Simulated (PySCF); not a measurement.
Gas-phase reaction: MgCl + ClF = MgClF + Cl

Method: PySCF energies plus ideal-gas RRHO corrections (1 bar). 'Table' is the NASA 1993 thermochemical table (part measured, part estimated). After a fit of one offset per element over all species, the range-separated, M06-2X, PBE0/def2-QZVP and CCSD(T)/def2-TZVPP enthalpies, where run, lie to one side of the table for MgCl (-24 kJ/mol): a fault of the table's entry, another state or a shared error of the levels is possible; this was not checked at source. † marks an energy on the PBE0/def2-TZVP geometry and frequencies; other levels use their own. MP2 freezes the core. 6-31G* has spherical d functions here. Open shells (unrestricted): MgCl (multiplicity 2), Cl (multiplicity 2); the rest are closed-shell singlets. Spin-orbit splitting is ignored; it lowers the true energy and changes the entropy of Cl. B3LYP is the form with VWN-RPA correlation. For Mg the outer core is correlated in a valence basis, which is rough. For this reaction the table lies outside the span of B3LYP, CCSD(T), M06-2X, MP2, PBE0, r2SCAN, ωB97M-V, ωB97X-V in their largest bases here; which side is off was not settled. MP2 isn't extrapolated to the basis-set limit. The table's entry may be an old estimate for MgCl, ClF, MgClF (not checked at source).

```tsv
level	ΔH°(298 K), kJ
table	-353.9
B3LYP/6-31G*	-327.9
B3LYP/def2-TZVP†	-315.5
BLYP/def2-TZVP†	-300.7
M06-2X/def2-TZVP†	-303.2
MP2/def2-SVP†	…
PBE/def2-TZVP†	-279.1
PBE0/def2-TZVP	-301.0
r2SCAN/def2-TZVP†	-309.4
LDA/def2-TZVP†	…
ωB97M-V/def2-TZVP†	…
ωB97X-V/def2-TZVP†	…
```

Task: Some entries are withheld; supply them.

Result: 
- MP2/def2-SVP†, ΔH°(298 K), kJ: -369.7
- LDA/def2-TZVP†, ΔH°(298 K), kJ: -250.2
- ωB97M-V/def2-TZVP†, ΔH°(298 K), kJ: -318.3
- ωB97X-V/def2-TZVP†, ΔH°(298 K), kJ: -319.0
